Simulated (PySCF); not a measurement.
Gas-phase reaction: 2 C₃H₃ (propargyl) + 6 H₂S = 3 (CH₃)₂S + 3 S

Method: PySCF energies (xtb for GFN2) plus ideal-gas RRHO corrections (1 bar). † marks an energy on the PBE0/def2-TZVP geometry and frequencies; other levels use their own. CCSD(T) freezes the core. Open shells (unrestricted): C₃H₃ (propargyl) (multiplicity 2), S (multiplicity 3, electronic degeneracy 9); the rest are closed-shell singlets. GFN2 has no spin-polarisation term. Spin-orbit splitting is ignored; it lowers the true energy and changes the entropy of S. CCSD(T) isn't extrapolated to the basis-set limit; its ΔH°(298 K) is 70.8 kJ in def2-SVP and 111.5 kJ in def2-TZVPP. The harmonic model lacks anharmonicity and excited electronic states, which grow with temperature; levels with a mode under 35 cm⁻¹ are left out. Internal rotation in (CH₃)₂S is treated as a harmonic vibration of one conformer, which makes the entropy rough. Warning, large T1 diagnostic: C₃H₃ (propargyl) (CCSD(T)/def2-SVP†). Warning, spin contamination: C₃H₃ (propargyl) (CCSD(T)/def2-SVP†, HF/def2-TZVP†).

```
level               ΔE electronic, kJ  ΔH°(298 K), kJ  ΔS°(298 K), J/K  ΔG°(800 K), kJ
------------------  -----------------  --------------  ---------------  --------------
BLYP/def2-TZVP†                   128             247             -382             559
CCSD(T)/def2-SVP†                 -48              71             -382             383
GFN2-xTB                          -27             104             -376             412
HF/def2-TZVP†                    -172             -53             -382             260
PBE/def2-TZVP†                     69             188             -382             500
PBE0/def2-QZVP†                     6             125             -382             438
PBE0/def2-TZVP                     -6             113             -382             426
ωB97M-V/def2-TZVP†                 27             147             -382             459
```
ΔH° is lowest at HF/def2-TZVP† and highest at BLYP/def2-TZVP†. No reference value is set beside these.
